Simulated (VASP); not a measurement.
# LaBiS2O: what each functional gives for the gap, part 3 of 3

How does the band gap of LaBiS2O depend on the functional? The starting structure is a cell with measured lattice constants from the literature and the atomic positions of a computed structure of the Materials Project. The atoms were first relaxed with LDA in that cell, in a run that isn't shown, and the relaxed structure is the one below. Meshes and data sets differ where the inputs say so.

VASP 6.6.1.

Results so far: LDA 0.827 eV; PBE 0.926 eV; r2SCAN 1.139 eV; LDA + spin-orbit coupling 0.526 eV.

## 7. Bands with r2SCAN + spin-orbit coupling

Level of this step: r2SCAN, spin-orbit coupling; plane waves and PAW (Bi_d, La, S, O) (VASP).

This run uses a 4×4×2 mesh.

INCAR

```
SYSTEM = LaBiS2O
PREC = Accurate
ENCUT = 460
EDIFF = 1E-06
NELM = 100
ISMEAR = 0
SIGMA = 0.03
LREAL = .FALSE.
ALGO = Normal
METAGGA = R2SCAN
LASPH = .TRUE.
LNONCOLLINEAR = .TRUE.
MAGMOM = 0 0 0 0 0 0 0 0 0 0 0 0 0 0 0 0 0 0 0 0 0 0 0 0 0 0 0 0 0 0
NBANDS = 108
GGA_COMPAT = .FALSE.
LSORBIT = .TRUE.
LMAXMIX = 6
LORBIT = 11
LWAVE = .FALSE.
LCHARG = .FALSE.
KPAR = 4
NCORE = 4
```

POSCAR

```
LaBiS2O
1.0
    4.0646000000      0.0000000000      0.0000000000
    0.0000000000      4.0646000000      0.0000000000
    0.0000000000      0.0000000000     13.8614000000
Bi La S O
2 2 4 2
Direct
    0.5000000000      0.0000000000      0.1314327886
    0.0000000000      0.5000000000      0.8685672114
    0.0000000000      0.5000000000      0.4126418739
    0.5000000000      0.0000000000      0.5873581261
    0.5000000000      0.0000000000      0.3115565074
    0.0000000000      0.5000000000      0.6884434926
    0.0000000000      0.5000000000      0.1096935560
    0.5000000000      0.0000000000      0.8903064440
    0.5000000000      0.5000000000      0.5000000000
    0.0000000000      0.0000000000      0.5000000000
```

KPOINTS

```
Automatic mesh
0
Gamma
4 4 2
0 0 0
```

KPOINTS_OPT

```
Line mode
8
Line-mode
Reciprocal
  0.00000000   0.00000000   0.00000000 GAMMA
  0.00000000   0.50000000   0.00000000 X

  0.00000000   0.50000000   0.00000000 X
  0.50000000   0.50000000   0.00000000 M

  0.50000000   0.50000000   0.00000000 M
  0.00000000   0.00000000   0.00000000 GAMMA

  0.00000000   0.00000000   0.00000000 GAMMA
  0.00000000   0.00000000   0.50000000 Z

  0.00000000   0.00000000   0.50000000 Z
  0.00000000   0.50000000   0.50000000 R

  0.00000000   0.50000000   0.50000000 R
  0.50000000   0.50000000   0.50000000 A

  0.50000000   0.50000000   0.50000000 A
  0.00000000   0.00000000   0.50000000 Z

  0.00000000   0.50000000   0.00000000 X
  0.00000000   0.50000000   0.50000000 R

  0.50000000   0.50000000   0.00000000 M
  0.50000000   0.50000000   0.50000000 A
```

The projector-augmented-wave data sets are Bi_d, La, S and O (PBE family, release 64).

Run with:

```console
$ mpirun -np 16 vasp_ncl
```

Log:

```text
[banner, memory and clock lines left out]
running   16 mpi-ranks, on    1 nodes
[...]
[... a notice as in an earlier step ...]

 LDA part: xc-table for (None), standard interpolation
 POSCAR, INCAR and KPOINTS ok, starting setup
[...]
entering main loop
       N       E                     dE             d eps       ncg     rms          rms(c)
DAV:   1     0.101264237515E+04    0.10126E+04   -0.33733E+04  2656   0.202E+03
DAV:   2     0.130487802767E+03   -0.88215E+03   -0.81459E+03  2680   0.531E+02
DAV:   3    -0.181412495048E+03   -0.31190E+03   -0.29611E+03  3308   0.290E+02
DAV:   4    -0.260287585610E+03   -0.78875E+02   -0.73990E+02  4236   0.135E+02
[...]
DAV:  16    -0.241738115188E+03   -0.34104E-05   -0.13193E-04  4560   0.647E-02    0.363E-02
DAV:  17    -0.241738115548E+03   -0.35988E-06   -0.17666E-05  4784   0.273E-02    0.105E-02
DAV:  18    -0.241738115998E+03   -0.44969E-06   -0.58579E-06  3712   0.148E-02
   1 F= -.24173812E+03 E0= -.24173812E+03  d E =-.306902E-24  mag=    -0.0000    -0.0000    -0.0000
 Start KPOINTS_OPT (optional k-point list driver)
k-point batch [1-12\72]
       N       E                     dE             ncg
DAV:   1     0.819839257005E+04   -0.74166E+04     2664
DAV:   2    -0.258520176797E+04   -0.10784E+05     2808
DAV:   3    -0.608492246200E+04   -0.34997E+04     3224
DAV:   4    -0.696578584476E+04   -0.88086E+03     4240
[...]
DAV:  16    -0.710013654703E+04   -0.72379E-05     2336
DAV:  17    -0.710013654914E+04   -0.21107E-05     2248
DAV:  18    -0.710013654974E+04   -0.60655E-06     2000
[...]
k-point batch [49-60\72]
       N       E                     dE             ncg
DAV:   1     0.817019230321E+04   -0.11452E+05     2640
DAV:   2    -0.264558217281E+04   -0.10816E+05     2840
DAV:   3    -0.609237774277E+04   -0.34468E+04     3196
DAV:   4    -0.700141184890E+04   -0.90903E+03     4240
```

Run time: 31 min. Hardware: 16 MPI ranks of Intel Xeon Platinum 8488C (Sapphire Rapids), shared host.

The run was stopped at its time limit.

## 8. Bands with TB-mBJ + spin-orbit coupling

This run uses a 4×4×2 mesh.

INCAR, as its differences from that of step 7:

```diff
@@ -4,3 +4,3 @@
 EDIFF = 1E-06
-NELM = 100
+NELM = 150
 ISMEAR = 0
@@ -9,3 +9,3 @@
 ALGO = Normal
-METAGGA = R2SCAN
+METAGGA = MBJ
 LASPH = .TRUE.
```

POSCAR is that of step 7.

KPOINTS is that of step 7.

KPOINTS_OPT is that of step 7.

Run with:

```console
$ mpirun -np 16 vasp_ncl
```

Log:

```text
[... set-up lines as in an earlier step ...]
 entering main loop
       N       E                     dE             d eps       ncg     rms          rms(c)
DAV:   1     0.444191646430E+04    0.44419E+04   -0.34039E+04  2732   0.213E+03
DAV:   2     0.360661554372E+04   -0.83530E+03   -0.78113E+03  2632   0.574E+02
DAV:   3     0.333725040498E+04   -0.26937E+03   -0.24905E+03  2964   0.274E+02
DAV:   4     0.328000388374E+04   -0.57247E+02   -0.54471E+02  3384   0.118E+02
[...]
DAV:   8     0.327310561539E+04    0.19843E+03   -0.56164E+02  4480   0.121E+02    0.410E+01
DAV:   9     0.326123956336E+04   -0.11866E+02   -0.23551E+02  4496   0.850E+01    0.365E+01
DAV:  10     0.327545650098E+04    0.14217E+02   -0.74047E+01  4160   0.417E+01    0.311E+01
[... 92 further cycles ...]
DAV: 103     0.332058393002E+04    0.29015E+00   -0.22878E-01  4016   0.276E+00    0.331E+01
DAV: 104     0.332065197523E+04    0.68045E-01   -0.56077E-02  4608   0.135E+00    0.330E+01
DAV: 105     0.332023698159E+04   -0.41499E+00   -0.59377E-02  4304   0.158E+00    0.339E+01
[...]
DAV: 112     0.331529181376E+04   -0.23084E+01   -0.24401E+00  3856   0.957E+00    0.382E+01
 -----------------------------------------------------------------------------
|                                                                             |
|     EEEEEEE  RRRRRR   RRRRRR   OOOOOOO  RRRRRR      ###     ###     ###     |
|     E        R     R  R     R  O     O  R     R     ###     ###     ###     |
|     E        R     R  R     R  O     O  R     R     ###     ###     ###     |
|     EEEEE    RRRRRR   RRRRRR   O     O  RRRRRR       #       #       #      |
|     E        R   R    R   R    O     O  R   R                               |
|     E        R    R   R    R   O     O  R    R      ###     ###     ###     |
|     EEEEEEE  R     R  R     R  OOOOOOO  R     R     ###     ###     ###     |
|                                                                             |
|     EDDAV: Call to ZHEGV failed. Returncode = 7 1 8                         |
|                                                                             |
|       ---->  I REFUSE TO CONTINUE WITH THIS SICK JOB ... BYE!!! <----       |
|                                                                             |
 -----------------------------------------------------------------------------

1
1
1
1
1
1
1
1
1
1
1
1
1
1
1
1
```

Wall time 21 min (16 MPI ranks).

The log as kept lacks single lines of electronic cycles.

VASP stopped with this message: “EDDAV: Call to ZHEGV failed”.

## 9. The runs compared

```csv
level,ended,gap (eV),least direct gap (eV),mesh,core minutes
LDA,converged,0.827,0.827,6×6×2,46.7
PBE,converged,0.926,0.926,6×6×2,43.7
r2SCAN,converged,1.139,1.139,6×6×2,101.0
TB-mBJ,stopped by VASP,-,-,6×6×2,71.2
LDA + spin-orbit coupling,converged,0.526,0.54,4×4×2,206.0
r2SCAN + spin-orbit coupling,cut off by time,-,-,4×4×2,496.0
TB-mBJ + spin-orbit coupling,stopped by VASP,-,-,4×4×2,333.0
```

Core minutes are wall time times ranks of the run shown, on a shared host.

## 10. Results

* gap, LDA: 0.827 eV
* gap, PBE: 0.926 eV
* gap, r2SCAN: 1.139 eV
* gap, LDA + spin-orbit coupling: 0.526 eV

Without spin-orbit coupling the gap of LaBiS2O runs from 0.827 eV (LDA) to 1.139 eV (r2SCAN). Spin-orbit coupling changes the LDA gap by -0.301 eV, on another mesh, which alone can move a gap by some hundredths of an eV. These are gaps between Kohn-Sham or generalised Kohn-Sham levels of a static lattice, without excitons or temperature. No result to use came from TB-mBJ, r2SCAN + spin-orbit coupling and TB-mBJ + spin-orbit coupling. Further runs on this material are not shown.

[Lines on the potential files, build, host, timing and source positions are cut from VASP's logs without a mark.]

[Logs are printed without paths, hosts, clocks, repeated set-up lines and the standing remarks that a program may print on its own settings, such as how far it seeks lower states.]

[Hosts, paths, dates, database ids (printed as entryN), source tags and the programs' standing remarks are cut or masked in the printed files.]
